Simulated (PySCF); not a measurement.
Gas-phase reaction: 2 WO₂Cl₂ + 4 ClO ⇌ 2 WOCl₄ + 3 O₂

Computed with PySCF (xtb for GFN2) and rigid-rotor harmonic-oscillator thermochemistry at 1 bar. † marks an energy on the PBE0/def2-TZVP geometry and frequencies; other levels use their own. Open shells (unrestricted): ClO (multiplicity 2, electronic degeneracy 4), O₂ (multiplicity 3); the rest are closed-shell singlets. GFN2 has no spin-polarisation term. Spin-orbit splitting is ignored; it lowers the true energy and changes the entropy of ClO. B3LYP is the form with VWN-RPA correlation. W: scalar-relativistic def2 core potential, no spin-orbit coupling. The harmonic model lacks anharmonicity and excited electronic states, which grow with temperature; levels with a mode under 35 cm⁻¹ are left out. Soft modes under 120 cm⁻¹ make the harmonic entropy rough for WO₂Cl₂, WOCl₄.

```tsv
level	ΔE electronic, kJ	ΔH°(298 K), kJ	ΔS°(298 K), J/K	ΔG°(2500 K), kJ
B3LYP/def2-TZVP†	-345	-335	-202	133
BLYP/def2-TZVP†	-304	-294	-202	174
GFN2-xTB	-217	-208	-184	214
M06-2X/def2-TZVP†	-402	-392	-202	76
PBE/def2-TZVP†	-371	-361	-202	107
PBE0/def2-QZVP†	-396	-387	-202	82
PBE0/def2-SVP†	-571	-562	-202	-93
r2SCAN/def2-TZVP†	-430	-421	-202	48
LDA/def2-TZVP†	-437	-427	-202	41
ωB97M-V/def2-TZVP†	-395	-386	-202	83
ωB97X-V/def2-TZVP†	-410	-400	-202	68
```
ΔH° is lowest at PBE0/def2-SVP† and highest at GFN2-xTB. No reference value is set beside these.
